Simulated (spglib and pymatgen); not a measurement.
ZrBr in R-3m

Space group R-3m, hexagonal axes (No. 166); a = b = 3.5344 Å, c = 28.8560 Å, α = β = 90.00°, γ = 120.00°

```
atom  site  symmetry       x       y       z
----  ----  --------  ------  ------  ------
Zr      6c        3m  0.0000  0.0000  0.2071
Br      6c        3m  0.0000  0.0000  0.3942
```

Q: Decompose the zone-centre vibrations into irreducible representations and say which are IR or Raman active.

A: Point group -3m, 4 atoms in the primitive cell, 12 modes. Γ = 2A1g + 2Eg + 2A2u + 2Eu. Acoustic: A2u + Eu. IR active: A2u + Eu. Raman active: 2A1g + 2Eg. Silent: none. (Labels as in phonopy's character tables, standard setting.)

Q: State what symmetry allows for the dielectric, piezoelectric and elastic tensors.

A: 
| Property | Result |
|---|---|
| Point group | -3m |
| Centre of inversion | yes |
| Chiral (Sohncke) group | no |
| Spontaneous polarisation | forbidden |
| Dielectric tensor | 2 independent; non-zero ε11, ε22, ε33 |
| Piezoelectric tensor | all zero |
| Elastic tensor | 6 independent; non-zero C11, C12, C13, C14, C22, C23, C24, C33, C44, C55, C56, C66 |

(Cartesian frame: a along x, b in the xy plane; Voigt indices.)

Structure: Materials Project mp-504594, relaxed with DFT. Worked out with spglib and pymatgen to 0.01 Å.
